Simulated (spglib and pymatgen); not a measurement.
# YB₄Os in Pbam

Space group Pbam (No. 55); a = 5.963 Å, b = 11.537 Å, c = 3.568 Å, α = β = γ = 90.00°

```tsv
atom	site	symmetry	x	y	z
Y	4g	..m	0.3718	0.3500	0.0000
B	4h	..m	0.0251	0.3089	0.5000
B	4h	..m	0.2114	0.1855	0.5000
B	4h	..m	0.1370	0.0300	0.5000
B	4h	..m	0.1122	0.4534	0.5000
Os	4g	..m	0.3591	0.0936	0.0000
```

Question: Generate every atomic position in the conventional cell.

Answer: 24 atoms, in fractional coordinates:

```csv
atom,x,y,z
Y,0.1282,0.8500,0.0000
Y,0.3718,0.3500,0.0000
Y,0.6282,0.6500,0.0000
Y,0.8718,0.1500,0.0000
B,0.0251,0.3089,0.5000
B,0.4749,0.8089,0.5000
B,0.5251,0.1911,0.5000
B,0.9749,0.6911,0.5000
B,0.2114,0.1855,0.5000
B,0.2886,0.6855,0.5000
B,0.7114,0.3145,0.5000
B,0.7886,0.8145,0.5000
B,0.1370,0.0300,0.5000
B,0.3630,0.5300,0.5000
B,0.6370,0.4700,0.5000
B,0.8630,0.9700,0.5000
B,0.1122,0.4534,0.5000
B,0.3878,0.9534,0.5000
B,0.6122,0.0466,0.5000
B,0.8878,0.5466,0.5000
Os,0.1409,0.5936,0.0000
Os,0.3591,0.0936,0.0000
Os,0.6409,0.9064,0.0000
Os,0.8591,0.4064,0.0000
```

The structure is the DFT-relaxed one (GGA, GGA+U or r2SCAN) of Materials Project entry mp-980205. (spglib and pymatgen; tolerance 0.01 Å.)
